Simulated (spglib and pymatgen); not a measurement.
Space group P2₁ (No. 4); a = 6.643 Å, b = 7.703 Å, c = 9.604 Å, α = γ = 90.00°, β = 93.39°

| atom | site | symmetry | x | y | z |
|---|---|---|---|---|---|
| Na | 2a | 1 | 0.3027 | 0.0348 | 0.4927 |
| Sb | 2a | 1 | 0.1877 | 0.7524 | 0.0162 |
| P | 2a | 1 | 0.3101 | 0.3355 | 0.1813 |
| P | 2a | 1 | 0.1942 | 0.5510 | 0.3142 |
| S | 2a | 1 | 0.6577 | 0.9499 | 0.0135 |
| S | 2a | 1 | 0.0549 | 0.1284 | 0.8115 |
| S | 2a | 1 | 0.1347 | 0.4519 | 0.4963 |
| S | 2a | 1 | 0.4077 | 0.7371 | 0.3000 |
| S | 2a | 1 | 0.0912 | 0.1439 | 0.1730 |
| S | 2a | 1 | 0.5679 | 0.2418 | 0.2691 |

### Question
List all atoms of the conventional cell.

### Answer
20 atoms, in fractional coordinates:

```csv
atom,x,y,z
Na,0.3027,0.0348,0.4927
Na,0.6973,0.5348,0.5073
Sb,0.1877,0.7524,0.0162
Sb,0.8123,0.2524,0.9838
P,0.3101,0.3355,0.1813
P,0.6899,0.8355,0.8187
P,0.1942,0.5510,0.3142
P,0.8058,0.0510,0.6858
S,0.3423,0.4499,0.9865
S,0.6577,0.9499,0.0135
S,0.0549,0.1284,0.8115
S,0.9451,0.6284,0.1885
S,0.1347,0.4519,0.4963
S,0.8653,0.9519,0.5037
S,0.4077,0.7371,0.3000
S,0.5923,0.2371,0.7000
S,0.0912,0.1439,0.1730
S,0.9088,0.6439,0.8270
S,0.4321,0.7418,0.7309
S,0.5679,0.2418,0.2691
```

The structure is the DFT-relaxed one (GGA, GGA+U or r2SCAN) of Materials Project entry mp-561303. Worked out with spglib and pymatgen to 0.01 Å.
